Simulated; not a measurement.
Consider 1 ML Fe on W(001), 1 substrate layers, relaxed.

The cell holds 4 atoms: 2 W and 2 Fe. Its edges and angles: a = 3.165 Å, b = 6.329 Å, c = 15.382 Å, α = 90.0°, β = 90.0°, γ = 90.0°. Relaxed from a cell built as: pseudomorphic film on a typed substrate lattice, hard-sphere layer spacings, unrelaxed, 14 A of vacuum. Vacuum lies along c.

```xyz
4
Lattice="3.1647 0.0000 0.0000 0.0000 6.3294 0.0000 0.0000 0.0000 15.3824" Properties=species:S:1:pos:R:3
W     0.0000    0.0000    7.2730
W     0.0000    3.1647    7.2730
Fe    1.5823    1.5823    8.1095
Fe    1.5823    4.7470    8.1095
```

Computed with an electronic-structure code: LDA; plane-wave spin-polarised DFT, collinear, PAW, exchange couplings from one run's states; PAW set soft_1. Run with cutoff 420 eV, 12×6×1 k-mesh, Fermi-Dirac occupations, smearing width 0.1 eV, search for lower states off, 20×10×1 mesh for the sums, bands up to c60, rigid moments, PAW set soft 1, starting moments 0 0 1.1 -1.1 μB. Functional: LDA. Couplings at rigid moments, which can miss size and sign. Left out of this account: 3 Monte Carlo runs that failed a check (kept pairs that miss the full mean field or do not join the spins in all directions, a cold end out of equilibrium, or a doubtful anisotropy). The program's own search for lower states was off in the run that this rests on.

In doubt: couplings from runs with rigid moments are approximate, which bears on exchange couplings and what follows from them.

Q: Give the J_ij at this level of theory.

The strongest coupling is negative, which favours opposed moments, and the two atoms that it joins are opposed in this run. The largest J_ij, -4.88 meV, joins Fe and Fe at 4.48 Å; values above a tenth of it reach out to 4.48 Å.

Table of the J_ij, nearest shells first. Convention: E = -sum over ordered pairs i != j of J_ij e_i.e_j, unit vectors, each pair twice; J > 0 favours parallel moments.

```
from  to  distance (Å)  count  J_ij (meV)
 Fe3  Fe          3.16      2      -0.409
 Fe4  Fe          3.16      2      -0.396
 Fe3  Fe          4.48      4       -4.88
 Fe3  Fe          6.33      2      0.0560
 Fe3  Fe          6.33      2       0.388
```

Measured cost of this study's runs, whether or not they are used above (LDA, spin-polarised, FeW), all on 4 threads of Arm Neoverse V1, shared host:

| run | atoms | k-mesh | cutoff | runs | wall time |
| --- | --- | --- | --- | --- | --- |
| relaxation of atoms | 2 | 8×8×1 | 420 eV | 1 | 26 s |
| relaxation of atoms | 2 | 12×12×1 | 420 eV | 1 | 19 s |
| SCF | 2 | 12×12×1 | 420 eV | 1 | 10 s |
| SCF | 4 | 6×12×1 | 420 eV | 1 | 16 s |
| SCF | 4 | 12×6×1 | 420 eV | 1 | 37 s |
| SCF, exchange couplings and bands, from a saved state | 4 | 12×6×1 | 420 eV | 4 | 2.9 to 18 min each |
| SCF and magnetic anisotropy, from a saved state | 4 | 12×6×1 | 420 eV | 1 | 6 min |
| SCF, exchange couplings and bands, from a saved state | 4 | 6×12×1 | 420 eV | 1 | 97 s |
| SCF, exchange couplings and bands | 4 | 12×6×1 | 420 eV | 6 | 3 to 3.6 min each |
| SCF, exchange couplings and bands (altered settings) | 4 | 12×6×1 | 300 eV | 1 | 1.9 min |

Each time is that of one step. Some steps read the files of earlier runs, which need not all be listed here.

[Logs and program files are shortened in this print: banners, set-up blocks, solver, clock and traceback lines can be left out without a mark of their own.]

[Logs are printed without paths, hosts, clocks, repeated set-up lines and the standing remarks that a program may print on its own settings, such as how far it seeks lower states.]

[Hosts, paths, dates, database ids (printed as entryN), source tags and the programs' standing remarks are cut or masked in the printed files.]

[Where a cell is said to come from a database of computed structures, the database is the Materials Project.]
